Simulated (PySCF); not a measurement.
Z-matrix (Å, degrees):
```
C
H 1 1.0940
H 1 1.0946 2 108.63
N 1 1.4462 2 109.48 3 -114.93
H 4 1.0095 1 117.14 2 -63.59
C 4 1.3586 5 117.95 1 165.26
O 6 1.2142 4 125.54 5 -171.44
H 6 1.1083 7 122.70 4 178.92
N 1 1.4577 2 107.80 3 125.65
H 9 1.0142 1 110.04 2 -46.75
H 9 1.0153 10 107.22 1 119.54
```
Charge 0, spin multiplicity 1.

Question: What HOMO, dipole moment, total energy, S1 oscillator strength and LUMO does PBE-D3(BJ)/def2-TZVP // r2SCAN-D4/def2-TZVP run with PySCF give?

Answer: 
The HOMO comes out as -5.67 eV and the dipole moment is 2.97 D. The total energy is -7193.62 eV, the S1 oscillator strength is 0.005 and the LUMO is -0.59 eV.
